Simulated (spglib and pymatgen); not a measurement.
Space group Cmcm (No. 63); a = 3.7074 Å, b = 13.8960 Å, c = 15.1257 Å, α = β = γ = 90.00°

```tsv
atom	site	symmetry	x	y	z
Ta	4c	m2m	0.0000	0.5089	0.2500
Ni	4a	2/m..	0.0000	0.0000	0.0000
Te	8f	m..	0.0000	0.6000	0.0747
Te	8f	m..	0.0000	0.0978	0.6445
Te	4c	m2m	0.0000	0.1631	0.2500
```

Q: List the spots of the zero-order Laue zone for the beam along [110].

A: one of each Friedel pair, out to 0.53 1/Å (kinematic intensities, thin crystal, no double diffraction; above 0.5 % of the strongest):

```tsv
hkl	g (1/Å)	d (Å)	I (%)
002	0.132	7.563	19
004	0.264	3.781	1.4
1 -1 1	0.287	3.486	6.5
1 -1 -1	0.287	3.486	6.5
1 -1 2	0.309	3.237	0.7
1 -1 -2	0.309	3.237	0.7
1 -1 3	0.342	2.920	73
1 -1 -3	0.342	2.920	73
1 -1 4	0.385	2.601	9.6
1 -1 -4	0.385	2.601	9.6
006	0.397	2.521	43
1 -1 5	0.433	2.311	10
1 -1 -5	0.433	2.311	10
1 -1 6	0.485	2.062	100
1 -1 -6	0.485	2.062	100
008	0.529	1.891	28
```

Structure: Materials Project mp-8998, relaxed with DFT. Worked out with spglib and pymatgen to 0.01 Å.
